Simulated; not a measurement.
CH5GeN, SMILES `[CH3][Ge][NH2]` (excited triplet) (charge 0, multiplicity 3). This triplet is an excited state, 1.95 eV above the relaxed singlet at the level frozen-core CCSD(T)/cc-pVTZ // B3LYP-D3(BJ)/def2-TZVP.

Calculation: BLYP/cc-pVTZ // B3LYP-D3(BJ)/def2-TZVP.

Input for the program:
```yaml
crystal:
  periodic: [false, false, false]
  atoms:
    - { symbol: C, position_ang: [-1.443985, 0.143482, -0.159641] }
    - { symbol: Ge, position_ang: [0.15622, -0.945199, 0.437974] }
    - { symbol: N, position_ang: [1.75609, -0.01295, 0.140894] }
    - { symbol: H, position_ang: [-1.340679, 0.342137, -1.224771] }
    - { symbol: H, position_ang: [-1.454757, 1.070778, 0.41014] }
    - { symbol: H, position_ang: [-2.342261, -0.436486, 0.036153] }
    - { symbol: H, position_ang: [2.280179, 0.252569, 0.965842] }
    - { symbol: H, position_ang: [2.389193, -0.414332, -0.540134] }
basis:
  gaussian: { orbitals: cc-pVTZ }
hamiltonian:
  xc: blyp
magnetization:
  spin_polarized: true
  initial_magnetization: 2
```

Output:

```
Functional definition: BLYP
996 factors; their error is unknown
mean field evaluation 1: about -59108.5211 eV, gradient 6.9e1 eV
mean field evaluation 2: about -59034.9987 eV, gradient 1.2e2 eV
mean field evaluation 4: about -59124.0477 eV, gradient 2.7e1 eV
mean field evaluation 8: about -59127.5843 eV, gradient 6.1e-2 eV
mean field evaluation 16: about -59127.5717 eV, gradient 5.1e-5 eV
mean field -59127.57165526 eV, -2172.8981802231 hartree, gradient 1.9e-5 eV, S^2 2.002267; 0 other end points of the search recorded, 0 dependent functions left out
reference -59127.57196235 eV, -2172.8981915085 hartree; 26, 24 occupied and 147, 149 virtual orbitals, 996 factors
Total energy: -59127.57196235 eV, -2172.8981915085 hartree
```
